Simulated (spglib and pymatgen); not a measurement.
Space group I4/m (No. 87); a = b = 5.789 Å, c = 8.397 Å, α = β = γ = 90.00°

| atom | site | symmetry | x | y | z |
|---|---|---|---|---|---|
| Sr | 4d | -4.. | 0.0000 | 0.5000 | 0.2500 |
| Y | 2a | 4/m.. | 0.0000 | 0.0000 | 0.0000 |
| Ta | 2b | 4/m.. | 0.0000 | 0.0000 | 0.5000 |
| O | 4e | 4.. | 0.0000 | 0.0000 | 0.2632 |
| O | 8h | m.. | 0.2038 | 0.3266 | 0.0000 |

List the spots of the zero-order Laue zone for the beam along [101].

one of each Friedel pair, out to 0.91 1/Å (kinematic intensities, thin crystal, no double diffraction; above 0.5 % of the strongest):

```json
[
 {"hkl": "1 0 -1", "g (1/Å)": "0.210", "d (Å)": "4.766", "I (%)": "1.1"},
 {"hkl": "020", "g (1/Å)": "0.345", "d (Å)": "2.895", "I (%)": "100"},
 {"hkl": "1 2 -1", "g (1/Å)": "0.404", "d (Å)": "2.474", "I (%)": "0.9"},
 {"hkl": "1 -2 -1", "g (1/Å)": "0.404", "d (Å)": "2.474", "I (%)": "4.7"},
 {"hkl": "2 0 -2", "g (1/Å)": "0.420", "d (Å)": "2.383", "I (%)": "3.8"},
 {"hkl": "2 2 -2", "g (1/Å)": "0.544", "d (Å)": "1.840", "I (%)": "0.6"},
 {"hkl": "2 -2 -2", "g (1/Å)": "0.544", "d (Å)": "1.840", "I (%)": "0.6"},
 {"hkl": "040", "g (1/Å)": "0.691", "d (Å)": "1.447", "I (%)": "40"},
 {"hkl": "3 2 -3", "g (1/Å)": "0.718", "d (Å)": "1.393", "I (%)": "1.3"},
 {"hkl": "1 4 -1", "g (1/Å)": "0.722", "d (Å)": "1.385", "I (%)": "4.5"},
 {"hkl": "4 0 -4", "g (1/Å)": "0.839", "d (Å)": "1.192", "I (%)": "25"},
 {"hkl": "4 2 -4", "g (1/Å)": "0.908", "d (Å)": "1.102", "I (%)": "19"},
 {"hkl": "4 -2 -4", "g (1/Å)": "0.908", "d (Å)": "1.102", "I (%)": "22"}
]
```

Coordinates from mp-1080719 of the Materials Project (computed, not measured). Analysis: spglib and pymatgen, 0.01 Å.
